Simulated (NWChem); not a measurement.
```
                      SMILES    formula  geometry optimised at
-  -------------------------  ---------  ---------------------
A                CB([SiH3])C    C2H9BSi    PBE-D3(BJ)/def2-SVP
B  [NH2][Nb](=[O])([Cl])[Cl]  NbNH2OCl2          PBE0/def2-SVP
C              [OH][GaH][OH]     GaH3O2    PBE-D3(BJ)/def2-SVP
D  [O]=[Mo](=[NH])([NH2])[F]   MoN2H3OF          PBE0/def2-SVP
```

Task: Rank by dipole moment, lowest first, as NWChem gives it at B3LYP/def2-SVP; def2 core potentials past Kr. Flexible species stand in one conformer each, which need not be the lowest.

Result: A (1.49 D), C (1.81 D), D (3.21 D), B (3.65 D)
